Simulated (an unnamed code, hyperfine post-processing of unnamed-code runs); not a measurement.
# A contact shift by hand: 31P in Li3MnP2HO8

A spin-polarised calculation (DFT, r2SCAN, plane-wave PAW, default files (PAW set soft_2), collinear spin, scalar-relativistic; the unnamed code) with all Mn moments parallel (S = 2.5 each) puts a spin density ρ↑ − ρ↓ of 0.4071 e/Å³, counted along the moments, at one P nucleus (3 Mn through links of 123° (1) and 156 to 160° (2)). Take g = 2, spin-only moments and Θ = 0 K (a pure Curie law); γ/2π of 31P is 17.2515 MHz/T.

**Task.** Find the contact field, the hyperfine constant and the contact shift at 298 K and 360 K, supposing that the crystal is a paramagnet with these local moments at both.

1. A spin density ρ_s carries a moment density μB ρ_s, and the contact field is B_c = (2μ₀/3) μB ρ_s. For 1 e/Å³ that is 7.769 T, so B_c = 3.163 T.

2. With H = A S·I summed over the ions, A = γB_c/(2πS) = 17.2515 × 3.163 / 2.5 = 21.8 MHz.

3. In a field B0 the paramagnet reaches only a fraction of saturation, M/M_sat = g μB (S + 1) B0 / [3 k_B (T − Θ)]. At 298 K this is 5.2595e-03 per tesla, or 4.94 % at 9.4 T.

4. The shift is that fraction of B_c over B0, so B0 drops out: δ = 3.163 × 5.2595e-03 × 10⁶ = 16600 ppm at 298 K.

5. At 360 K it scales by (298 − Θ)/(360 − Θ) = 0.828, to 13800 ppm.

6. The sign says that the spin at the nucleus is parallel to the Mn moments, as where half-filled orbitals delocalise onto the site. Over this level and the 2 others of the session's ladder with the same moment and an open gap (any hybrids aside), the field runs from 2.76 to 3.16 T. Orbital and pseudocontact parts are not included.

Measured cost of this study's runs, whether or not they are used above (unnamed code, Li3MnP2HO8, 30 atoms, k-mesh 5×3×3), all on 4 threads of Arm Neoverse N1, shared host:

| run | level | cutoff | runs | wall time |
| --- | --- | --- | --- | --- |
| relaxation of atoms and fields at the nuclei | r2SCAN, spin-polarised | 500 eV | 1 | 19 min |
| SCF and fields at the nuclei | r2SCAN, spin-polarised | 500 eV | 2 | 4.7 to 5.1 min each |
| SCF and fields at the nuclei | r2SCAN+U, spin-polarised | 500 eV | 1 | 3.7 min |
| SCF and fields at the nuclei | PBEsol+U, spin-polarised | 420 eV | 1 | 93 s |
| SCF and fields at the nuclei (altered settings) | revPBE, spin-polarised | 420 eV | 1 | 95 s |

[Hosts, paths, dates, database ids (printed as entryN), source tags and the programs' standing remarks are cut or masked in the printed files.]
